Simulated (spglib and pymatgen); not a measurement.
Film: CaIrO3, Cmcm (No. 63), a = 3.1820 Å, b = 9.7978 Å, c = 7.3272 Å, α = β = γ = 90.00°.

Substrate: ZnO, P6₃mc (No. 186), a = b = 3.2373 Å, c = 5.2221 Å, α = β = 90.00°, γ = 120.00°; face (110).

Question: Find a small coincidence cell for low-index faces of CaIrO3 on ZnO (110), and its misfit.

Answer: This is not unique; one that fits is lattice matching after Zur and McGill, cells up to 250 Å², about 3 % in length and 1 % in angle, strain as put on the film; geometry alone, chemistry at the interface ignored.

| film face | film meshes | substrate meshes | area (Å²) | side 1 (Å) | side 2 (Å) | angle (°) | strain 1 (%) | strain 2 (%) |
|---|---|---|---|---|---|---|---|---|
| (100) | none | – | – | – | – | – | – | – |
| (010) | 10 | 8 | 234.3 | 11.85 | 19.80 | 86.4 | -1.5 | +2.0 |
| (001) | 11 | 6 | 175.7 | 5.22 | 33.64 | 90.0 | +1.4 | +1.0 |
| (110) | 3 | 4 | 117.1 | 5.22 | 22.43 | 90.0 | +1.4 | +2.0 |

ZnO: Coordinates from mp-2133 of the Materials Project (computed, not measured).

Coordinates from mp-4243 of the Materials Project (computed, not measured). Worked out with spglib and pymatgen to 0.01 Å.
